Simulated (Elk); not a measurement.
# How NaAl3 absorbs and reflects light

Aim: the dielectric function of NaAl3, and the optical constants that follow from it.

Calculated with Elk 11.2.3 (patched build); DFT, PBE, all-electron APW+lo, Dirac cores, scalar-relativistic bands, independent-particle optical response without local fields.

### Step 1. Starting point

Symmetry: Pm-3m, No. 221, cubic system. The conventional cell has a = 4.220 Å, b = 4.220 Å, c = 4.220 Å, α = 90.00°, β = 90.00°, γ = 90.00°. Nearest to Al lie 8 Al at 2.98 Å and 4 Na at 2.98 Å. Nearest to Na lie 12 Al at 2.98 Å. Farther neighbours are not listed.

### Step 2. Ground state

First the ground state: is it a metal or has it a gap?

This step: DFT, PBE, all-electron APW+lo, Dirac cores, scalar-relativistic bands, ground state (Elk 11.2.3 (patched build)).

File elk.in:

```
tasks
  0
  120

xctype
  20

nempty
  10

lorbcnd
  .true.

rgkmax
  7.0

swidth
  0.0018375

maxscl
  100

epsengy
  1e-05

sppath
  './'

avec
  7.9739941801 0.0000000000 0.0000000000
  0.0000000000 7.9739941801 0.0000000000
  0.0000000000 0.0000000000 7.9739941801

atoms
  2
  'Al.in'
  3
  0.5000000000 0.5000000000 0.0000000000   0.000 0.000 0.000
  0.5000000000 0.0000000000 0.5000000000   0.000 0.000 0.000
  0.0000000000 0.5000000000 0.5000000000   0.000 0.000 0.000
  'Na.in'
  1
  0.0000000000 0.0000000000 0.0000000000   0.000 0.000 0.000

ngridk
  6 6 6

vkloff
  0.5000 0.5000 0.5000
```

Run with:

```console
$ OMP_NUM_THREADS=2 elk
```

Numbers of over 12 decimals in the logs are rounded to 6 here.

What it wrote:

```text
┌─────────────────────────┐
│ Elk code version 11.2.3 │
└─────────────────────────┘

All units are atomic (Hartree, Bohr, etc.)

┌─────────────────────────────────────────────────┐
│ Ground-state run starting from atomic densities │
└─────────────────────────────────────────────────┘

Lattice vectors :
   7.973994180       0.000000000       0.000000000
   0.000000000       7.973994180       0.000000000
   0.000000000       0.000000000       7.973994180

Reciprocal lattice vectors :
  0.7879596053       0.000000000       0.000000000
   0.000000000      0.7879596053       0.000000000
   0.000000000       0.000000000      0.7879596053

Unit cell volume      :    507.0230963
Brillouin zone volume :   0.4892286274

Muffin-tin inner radius fraction :   0.1000000000E-01

Nuclei treated as point charges

Species : 1 (Al)
 parameters loaded from : Al.in
 name : aluminium
 nuclear charge    :   -13.00000000
 electronic charge :    13.00000000
 atomic mass :    49184.33496
 muffin-tin radius :    2.200000000
 number of radial points in muffin-tin :    793
 inner part over the whole radius :   0.9821194981E-02
 number on inner part of muffin-tin    :    552
 approximate nuclear radius :   0.5839653600E-04
 number of mesh points to nuclear radius :    244
 atomic positions (lattice), magnetic fields (Cartesian) :
  1 :   0.50000000  0.50000000  0.00000000    0.00000000  0.00000000  0.00000000
  2 :   0.50000000  0.00000000  0.50000000    0.00000000  0.00000000  0.00000000
  3 :   0.00000000  0.50000000  0.50000000    0.00000000  0.00000000  0.00000000

Species : 2 (Na)
 parameters loaded from : Na.in
 name : sodium
 nuclear charge    :   -11.00000000
 electronic charge :    11.00000000
 atomic mass :    41907.78703
 muffin-tin radius :    2.200000000
 number of radial points in muffin-tin :    793
 inner part over the whole radius :   0.9883648912E-02
 number on inner part of muffin-tin    :    551
 approximate nuclear radius :   0.5574345702E-04
 number of mesh points to nuclear radius :    238
 atomic positions (lattice), magnetic fields (Cartesian) :
  1 :   0.00000000  0.00000000  0.00000000    0.00000000  0.00000000  0.00000000

Total number of atoms per unit cell :    4
Total muffin-tin volume :    178.4089524
 ratio of muffin-tin to unit cell volume :   0.3518753953

Spin treatment :
 spin-unpolarised

Number of Bravais lattice symmetries :   48
Number of crystal symmetries         :   48
Crystal has inversion symmetry
Real symmetric eigensolver will be used

k-point grid :      6     6     6
k-point offset :   0.5000000000      0.5000000000      0.5000000000
k-point set is reduced with full crystal symmetry group
Total number of k-points :       10

Muffin-tin radius times maximum |G+k| :    7.000000000
 using average radius
Maximum |G+k| for APW functions       :    3.181818182
Maximum (1/2)|G+k|²                   :    5.061983471
Maximum |G| for potential and density :    12.00000000
Constant for pseudocharge density :    7
 order of it for each species :   14  14
 order of it for pair densities of each species (exact exchange by exxq0 0: 14) :   10  10
Radial integration step length :    1

G-vector grid sizes :     32    32    32
Number of G-vectors :    14771

Maximum angular momentum used for
 APW functions            :    8
 outer part of muffin-tin :    6
 inner part of muffin-tin :    2

Total nuclear charge    :   -50.00000000
Total core charge       :    14.00000000
Total valence charge    :    36.00000000
Total excess charge     :    0.000000000
Total electronic charge :    50.00000000

Effective Wigner radius, rₛ :    1.342733146

Number of empty states         :     40
Total number of valence states :     59
Total number of core states    :     14

Conduction state local-orbitals added automatically
Third-order local-orbitals added for an l without core states : F
Total number of local-orbitals :    225

Exchange-correlation functional :     20     0     0
 Perdew-Burke-Ernzerhof, Phys. Rev. Lett. 77, 3865 (1996)
 gradient requirement :    1
 generalised gradient approximation (GGA)

Smearing type :    3
 Fermi-Dirac
Smearing width :   0.1837500000E-02
Effective electronic temperature (K) :    580.2366081

Mixing type :    3
 Broyden mixing, J. Phys. A: Math. Gen. 17, L317 (1984)

Kohn-Sham potential initialised from atomic data

┌──────────────────────────────┐
│ Self-consistent loop started │
└──────────────────────────────┘

┌─────────────────┐
│ Loop number : 1 │
└─────────────────┘

Energies :
 Fermi                       :     0.141613
 sum of occupied eigenvalues :     -475.97954141730
 electron kinetic            :      892.21995316046
 core electron kinetic       :      655.75503974221
 Coulomb                     :     -1713.2133141928
 Coulomb potential           :     -1276.5751995570
 nuclear-nuclear             :     -180.10441519738
 electron-nuclear            :     -1793.7516878282
 Hartree                     :      260.64278883280
 Madelung                    :     -1074.9257144143
 xc potential                :     -91.624295020729
 exchange                    :     -68.296758184498
 correlation                 :     -1.920430
 electron entropic           :    -0.55884863316753E-03
 total energy                :     -891.21110820012

Density of states at Fermi energy :    49.39974936
 (states/Hartree/unit cell)

Estimated indirect band gap :   0.5222215671E-02
 from k-point 6 to k-point 4
Estimated direct band gap   :   0.4937280383E-01
 at k-point 6

Charges :
 core                        :    14.00000000
 valence                     :    36.00000000
 interstitial                :    6.463469677
 muffin-tins (core leakage)
  species : 1 (Al)
   atom 1                    :    11.12865669     (  0.4789600040E-03)
   atom 2                    :    11.12865669     (  0.4789600040E-03)
   atom 3                    :    11.12865669     (  0.4789600040E-03)
  species : 2 (Na)
   atom 1                    :    10.15056027     ( -0.9715865534E-07)
 total in muffin-tins        :    43.53653032
 total calculated charge     :    49.99855770
 total charge                :    50.00000000
 error                       :   0.1442301549E-02

┌─────────────────┐
│ Loop number : 2 │
└─────────────────┘

Energies :
 Fermi                       :     0.142041
 sum of occupied eigenvalues :     -475.96761034034
 electron kinetic            :      891.70328971312
 core electron kinetic       :      655.53605173739
 Coulomb                     :     -1713.2124192778
 Coulomb potential           :     -1276.5727084080
 nuclear-nuclear             :     -180.10441519738
 electron-nuclear            :     -1793.7523060527
 Hartree                     :      260.64430197224
 Madelung                    :     -1074.9260650738
 xc potential                :     -91.098191645483
 exchange                    :     -68.296861795895
 correlation                 :     -1.920430
 electron entropic           :    -0.56178772895284E-03
 total energy                :     -891.72698267950

Density of states at Fermi energy :    49.74213522
 (states/Hartree/unit cell)

Estimated indirect band gap :   0.5180782038E-02
 from k-point 6 to k-point 4
Estimated direct band gap   :   0.4933030347E-01
 at k-point 6

Charges :
 core                        :    14.00000000
 valence                     :    36.00000000
 interstitial                :    6.463158195
 muffin-tins (core leakage)
  species : 1 (Al)
   atom 1                    :    11.12871247     (  0.4788053201E-03)
   atom 2                    :    11.12871247     (  0.4788053201E-03)
   atom 3                    :    11.12871247     (  0.4788053201E-03)
  species : 2 (Na)
   atom 1                    :    10.15070441     ( -0.9715865446E-07)
 total in muffin-tins        :    43.53684181
 total calculated charge     :    49.99855816
 total charge                :    50.00000000
 error                       :   0.1441835061E-02

RMS change in Kohn-Sham potential (target) :   0.8973574899     (  0.1000000000E-05)
Absolute change in total energy (target)   :   0.5158744794     (  0.1000000000E-04)

[... 11 loops left out ...]

┌──────────────────┐
│ Loop number : 14 │
└──────────────────┘

Energies :
 Fermi                       :     0.189491
 sum of occupied eigenvalues :     -474.49521702205
 electron kinetic            :      892.39969637479
 core electron kinetic       :      655.56871979376
 Coulomb                     :     -1713.0515831742
 Coulomb potential           :     -1276.2812585678
 nuclear-nuclear             :     -180.10441519738
 electron-nuclear            :     -1793.7136325636
 Hartree                     :      260.76646458677
 Madelung                    :     -1074.9109538903
 xc potential                :     -90.613654829009
 exchange                    :     -68.302940555625
 correlation                 :     -1.920007
 electron entropic           :    -0.72649374678828E-03
 total energy                :     -890.87556084050

Density of states at Fermi energy :    69.49035438
 (states/Hartree/unit cell)

Estimated indirect band gap :   0.2887784395E-02
 from k-point 6 to k-point 4
Estimated direct band gap   :   0.4686783658E-01
 at k-point 6

Charges :
 core                        :    14.00000000
 valence                     :    36.00000000
 interstitial                :    6.427783179
 muffin-tins (core leakage)
  species : 1 (Al)
   atom 1                    :    11.13761976     (  0.4631804327E-03)
   atom 2                    :    11.13761976     (  0.4631804327E-03)
   atom 3                    :    11.13761976     (  0.4631804327E-03)
  species : 2 (Na)
   atom 1                    :    10.15935755     ( -0.9715865401E-07)
 total in muffin-tins        :    43.57221682
 total calculated charge     :    49.99860514
 total charge                :    50.00000000
 error                       :   0.1394864146E-02

RMS change in Kohn-Sham potential (target) :   0.2389101573E-07 (  0.1000000000E-05)
Absolute change in total energy (target)   :   0.5789232887E-05 (  0.1000000000E-04)

Convergence targets achieved

┌──────────────────┐
│ Loop number : 15 │
└──────────────────┘

Energies :
 Fermi                       :     0.189491
 sum of occupied eigenvalues :     -474.49521705896
 electron kinetic            :      892.39969640113
 core electron kinetic       :      655.56871985366
 Coulomb                     :     -1713.0515831097
 Coulomb potential           :     -1276.2812585679
 nuclear-nuclear             :     -180.10441519738
 electron-nuclear            :     -1793.7136324434
 Hartree                     :      260.76646453108
 Madelung                    :     -1074.9109538258
 xc potential                :     -90.613654892230
 exchange                    :     -68.302940551311
 correlation                 :     -1.920007
 electron entropic           :    -0.72649372040754E-03
 total energy                :     -890.87556074554

Density of states at Fermi energy :    69.49035117
 (states/Hartree/unit cell)

Estimated indirect band gap :   0.2887784655E-02
 from k-point 6 to k-point 4
Estimated direct band gap   :   0.4686783720E-01
 at k-point 6

Charges :
 core                        :    14.00000000
 valence                     :    36.00000000
 interstitial                :    6.427783195
 muffin-tins (core leakage)
  species : 1 (Al)
   atom 1                    :    11.13761975     (  0.4631804337E-03)
   atom 2                    :    11.13761975     (  0.4631804337E-03)
   atom 3                    :    11.13761975     (  0.4631804337E-03)
  species : 2 (Na)
   atom 1                    :    10.15935756     ( -0.9715865712E-07)
 total in muffin-tins        :    43.57221681
 total calculated charge     :    49.99860514
 total charge                :    50.00000000
 error                       :   0.1394864149E-02

┌──────────────────────────────┐
│ Self-consistent loop stopped │
└──────────────────────────────┘

Warning : core states of species 1 leak from the muffin-tin :   0.4631804337E-03

Wrote STATE.OUT
```

Wall time 9.9 s (2 threads of Arm Neoverse V2, shared host); peak memory 0.09 GiB.

Numbers from this step:

| Property | Result |
| --- | --- |
| total energy | -890.9 Ha |
| Fermi energy | 5.156 eV |
| DOS at the Fermi level | 2.554 states/eV/cell |

There are states at the Fermi level within the smearing, so the occupations stay smeared and the carriers get a Drude term.

### Step 3. Independent particles

With the density converged, the vertical transitions are summed over the zone.

This step: DFT, PBE, all-electron APW+lo, Dirac cores, scalar-relativistic bands, independent-particle optical response without local fields (Elk 11.2.3 (patched build)).

elk.in, as its differences from that of step 2:

```diff
@@ -1,4 +1,9 @@
 tasks
-  0
-  120
+  121
+
+optcomp
+  1 1
+
+intraband
+  .true.
 
@@ -17,9 +22,7 @@
 swidth
-  0.0018375
+  0.0036749
 
-maxscl
-  100
-
-epsengy
-  1e-05
+wplot
+  400 100 0
+  0.0 0.55124
```

Run with:

```console
$ OMP_NUM_THREADS=2 elk
```

What it wrote:

```text
┌─────────────────────────────────┐
│ Elk code version 11.2.3 started │
└─────────────────────────────────┘

Info(readinput): the functional depends on the density's gradient
 muffin-tin radial points multiplied by    2.00000
 (not where nrmtscf is given)

┌────────────────────┐
│ Current task : 121 │
└────────────────────┘

Info(dielectric):
 dielectric tensor written to EPSILON_ij.OUT
 optical conductivity written to SIGMA_ij.OUT
 plasma frequency written to PLASMA_ij.OUT
 for components
  i = 1, j = 1

┌──────────────────┐
│ Elk code stopped │
└──────────────────┘
```

It took 1.2 s on 2 threads; peak memory 0.04 GiB.

This step gave:

```
Drude plasma energy, first axis : 11.34 eV
```

The Im ε, E ∥ x has structure finer than the step of the table below, so its rows give means over 0.5 eV, whole bins alone (the curve runs from 0.3 to 15.0 eV). Peaks (eV: height): 1.27: 18.0, 1.76: 25.6, 2.89: 19.0.

Sum at mesh points, not converged in k. Im ε, E ∥ x against photon energy; means over each step:

```tsv
photon energy (eV)	Im ε, E ∥ x
1.0	18.7
1.5	15.8
2.0	16.8
2.5	8.09
3.0	13.0
3.5	6.55
4.0	3.58
4.5	1.46
5.0	1.34
5.5	1.28
6.0	0.566
6.5	0.628
7.0	0.554
7.5	0.724
8.0	0.464
8.5	0.363
9.0	0.254
9.5	0.190
10.0	0.109
10.5	0.0998
11.0	0.0811
11.5	0.0855
12.0	0.0779
12.5	0.0789
13.0	0.0855
13.5	0.0946
14.0	0.0896
14.5	0.0588
```

Values under 1 per cm are given as 1; sum at mesh points, not converged in k. Table of absorption coefficient, E ∥ x by photon energy:

```tsv
photon energy (eV)	absorption coefficient, E ∥ x (1/cm)
0.487	1.1e6
1.012	1.1e6
1.500	1.0e6
1.988	1.2e6
2.513	1.2e6
3.000	1.4e6
3.487	1.3e6
4.013	1.5e6
4.500	1.4e6
4.987	1.4e6
5.513	1.3e6
6.000	1.3e6
6.487	1.2e6
7.013	1.2e6
7.500	1.2e6
7.987	1.2e6
8.512	1.2e6
9.000	1.2e6
9.488	1.1e6
10.012	1.0e6
10.500	9.7e5
10.988	8.8e5
11.512	8.1e5
12.000	7.3e5
12.488	6.2e5
13.012	5.2e5
13.500	4.0e5
13.988	2.7e5
14.512	1.6e5
```

Sum at mesh points, not converged in k. Table of reflectivity at normal incidence, E ∥ x by photon energy; read off at these points:

```tsv
photon energy (eV)	reflectivity at normal incidence, E ∥ x (%)
0.50	98.2
1.00	97.6
1.50	93.0
2.00	85.8
2.21	89.5
2.50	86.9
3.00	81.0
3.50	81.0
4.00	84.7
4.42	92.3
4.50	91.8
5.00	89.7
5.25	91.4
5.50	78.5
5.92	92.2
6.00	92.1
6.50	88.8
7.00	85.9
7.50	75.6
8.00	82.8
8.50	84.4
9.00	87.1
9.50	86.3
9.86	91.0
10.00	89.7
10.50	88.9
11.00	89.1
11.50	85.3
12.00	82.4
12.50	77.3
13.00	71.8
13.50	58.7
14.00	39.2
14.50	34.0
```

The loss function −Im 1/ε at q → 0, E ∥ x has structure finer than the step of the table below, so its rows give means over 0.5 eV, whole bins alone (the curve runs from 0.3 to 15.0 eV). Peaks (eV: height): 13.91: 13.6, 14.32: 15.3.

Sum at mesh points, not converged in k. Table of loss function −Im 1/ε at q → 0, E ∥ x by energy loss; means over each step:

energy loss (eV), loss function −Im 1/ε at q → 0, E ∥ x and a bar:
```
      1.0        0.0 
      1.5        0.0 
      2.0        0.0 
      2.5        0.0 
      3.0        0.0 
      3.5        0.0 
      4.0        0.0 
      4.5        0.0 
      5.0        0.0 
      5.5        0.0 
      6.0        0.0 
      6.5        0.1 
      7.0        0.1 
      7.5        0.1 
      8.0        0.1 
      8.5        0.1 
      9.0        0.1 
      9.5        0.1 
     10.0        0.1 
     10.5        0.1 
     11.0        0.2 #
     11.5        0.4 #
     12.0        0.6 ##
     12.5        1.4 ####
     13.0        3.5 #########
     13.5        7.1 ###################
     14.0       11.0 ##############################
     14.5        9.8 ###########################
```

Optical constants at common wavelengths, from n + ik = √ε:

```tsv
wavelength (nm)	n	k	R (%)	1/α
1064	0.78	8.968	96.3	9.4 nm
800	1.00	6.289	90.8	10 nm
532	0.91	4.859	86.7	8.7 nm
450	1.56	3.499	66.9	10 nm
405	1.18	4.338	80.0	7.4 nm
365	0.66	4.024	86.1	7.2 nm
308	0.55	3.612	85.7	6.8 nm
```

A polished face would reflect 87 % of daylight and look faintly yellow-green (CIE x = 0.323, y = 0.350 under D65).

### Step 4. Outcome

```
Drude plasma energy, first axis : 11.3 eV
```

In words: At this level (PBE, independent particles) NaAl3 is a metal with a Drude plasma energy of 11.3 eV. The mesh is too coarse to trust the carriers' weight, the reflectivity or the colour to better than tens of per cent. Along x the bare Drude plasma energy is 11.3 eV; Re ε first rises through zero at 13.92 eV, higher, since interband strength adds to the carriers'. A polished face would reflect 87 % of daylight and look faintly yellow-green (CIE x = 0.323, y = 0.350 under D65). The carriers' damping of 0.1 eV is typed, not computed; at 0.8 eV the carriers give 88 % of Im ε along the first axis; the rest comes from the sum over bands, which at low energy also holds close bands and the noise of the mesh. The sum runs over mesh points 0.25 Å⁻¹ apart with no interpolation, so peaks are partly noise of the mesh, and the Drude plasma energy, a sum over the Fermi surface, isn't converged. Besides steps told in other documents, this task had 3 runs with a known fault of program or setting; those not told in a step above aren't shown.

[Machine, clock and banner lines and Python warnings are left out of the logs.]

[Logs are printed without paths, hosts, clocks, repeated set-up lines and the standing remarks that a program may print on its own settings, such as how far it seeks lower states.]

[Hosts, paths, dates, database ids (printed as entryN), source tags and the programs' standing remarks are cut or masked in the printed files.]
